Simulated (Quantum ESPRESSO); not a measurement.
## Rb₃YF₆ (I4/mmm) under strain

```yaml
crystal:
  lattice:
    - [-3.58712, 3.58712, 4.82310]
    - [3.58712, -3.58712, 4.82310]
    - [3.58712, 3.58712, -4.82310]
  atoms:
    - { symbol: Rb, position: [0.25000, 0.75000, 0.50000] }
    - { symbol: Rb, position: [0.75000, 0.25000, 0.50000] }
    - { symbol: Rb, position: [0.50000, 0.50000, 0.00000] }
    - { symbol: Y, position: [0.00000, 0.00000, 0.00000] }
    - { symbol: F, position: [0.00000, 0.69613, 0.69613] }
    - { symbol: F, position: [0.00000, 0.30387, 0.30387] }
    - { symbol: F, position: [0.69613, 0.00000, 0.69613] }
    - { symbol: F, position: [0.30387, 0.00000, 0.30387] }
    - { symbol: F, position: [0.23038, 0.23038, 0.00000] }
    - { symbol: F, position: [0.76962, 0.76962, 0.00000] }
```
Geometry: a computed entry of the Materials Project; it was not checked against measured cells. It is Rb3YF6 in I4/mmm; whether this form has been observed was not checked. Stability against distortions was not tested. Forces on the atoms reach 0.18 eV/Å at this level. The run has no spin polarisation.

Isotropic strain: all lattice vectors are scaled together, so the volume changes by about three times as much; fractional positions kept.

Method: field gradients by a PBE PAW density (pw.x of a modified build of Quantum ESPRESSO, JTH datasets) with the all-electron reconstruction of Petrilli and co-workers, 22.5 Ha, k-mesh 5×5×5 through Γ. Values are those of the named site's first atom. Cores are frozen. Against all-electron runs on small test molecules, this scheme's |Vzz| missed by −6 to +4 % (−29 % in KF) on F. Rb, Y had no test against all-electron runs.

```csv
lattice scale factor,Vzz Rb1 (a.u.),Vzz Rb2 (a.u.),Vzz Y (a.u.),Vzz F1 (a.u.),Vzz F2 (a.u.)
0.98,-1.209,-1.414,0.405,-0.105,-0.020
1,-1.099,-1.280,0.378,-0.037,0.058
1.02,-1.005,-1.162,0.353,0.026,0.130
```
